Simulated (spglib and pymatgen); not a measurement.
Space group I4/mmm (No. 139); a = b = 4.132 Å, c = 42.011 Å, α = β = γ = 90.00°

| atom | site | symmetry | x | y | z |
|---|---|---|---|---|---|
| La | 4e | 4mm | 0.0000 | 0.0000 | 0.3614 |
| La | 4e | 4mm | 0.0000 | 0.0000 | 0.1959 |
| La | 2a | 4/mmm | 0.0000 | 0.0000 | 0.0000 |
| Cu | 8g | 2mm. | 0.0000 | 0.5000 | 0.0645 |
| As | 4e | 4mm | 0.0000 | 0.0000 | 0.4697 |
| As | 4e | 4mm | 0.0000 | 0.0000 | 0.0959 |
| Cl | 4e | 4mm | 0.0000 | 0.0000 | 0.2716 |
| O | 8g | 2mm. | 0.0000 | 0.5000 | 0.1672 |

Task: How many optical modes are there at Γ, of which symmetry, and which show in IR and Raman spectra?

Result: Point group 4/mmm, 19 atoms in the primitive cell, 57 modes. Γ = 7A1g + 2B1g + 9Eg + 8A2u + 2B2u + 10Eu. Acoustic: A2u + Eu. IR active: 7A2u + 9Eu. Raman active: 7A1g + 2B1g + 9Eg. Silent: 2B2u. (Labels as in phonopy's character tables, standard setting.)

Structure: Materials Project mp-1188264, relaxed with DFT. By spglib and pymatgen, symprec 0.01 Å.
